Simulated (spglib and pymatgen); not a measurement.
## Zr$_{6}$Zn$_{23}$Si: a form to analyse

A powder of Zr$_{6}$Zn$_{23}$Si is cubic.

Simulated powder pattern, Cu Kα1, λ = 1.54056 Å (kinematic, ideal powder, no thermal factors, no anomalous dispersion; the 18 strongest lines at most, above 1 %, up to 2θ = 90°):

| 2θ (°) | I/Imax (%) |
|---|---|
| 32.57 | 7.2 |
| 35.78 | 13 |
| 38.03 | 43 |
| 41.55 | 100 |
| 43.55 | 11 |
| 44.20 | 11 |
| 46.73 | 5.5 |
| 48.56 | 5.8 |
| 49.16 | 4.3 |
| 57.58 | 5.9 |
| 60.22 | 7.7 |
| 64.29 | 9.0 |
| 65.78 | 5.9 |
| 69.68 | 8.2 |
| 73.48 | 7.0 |
| 75.81 | 16 |
| 77.20 | 11 |
| 80.87 | 6.2 |

Q: Index the lines and give the lattice centring and cell parameters.

A: With 1/d² = (h² + k² + l²)/a², the values of sin²θ stand in the ratios 20 : 24 : 27 : 32 : 35 : 36 : 40 : 43 : 44 : 59 : 64 : 72 : 75 : 83 : 91 : 96 : 99 : 107. Centring F, a = b = c = 12.284 Å, α = β = γ = 90.00°. Lines: 32.57° (420), 35.78° (422), 38.03° (511)+(333), 41.55° (440), 43.55° (531), 44.20° (600)+(442), 46.73° (620), 48.56° (533), 49.16° (622), 57.58° (731)+(553), 60.22° (800), 64.29° (822)+(660), 65.78° (555)+(751), 69.68° (753)+(911), 73.48° (931), 75.81° (844), 77.20° (933)+(771), 80.87° (951)+(773). The structure behind the pattern has space group Fm-3m (No. 225); the lines alone need not fix it.

Structure: Materials Project mp-1207426, relaxed with DFT. Analysis: spglib and pymatgen, 0.01 Å.
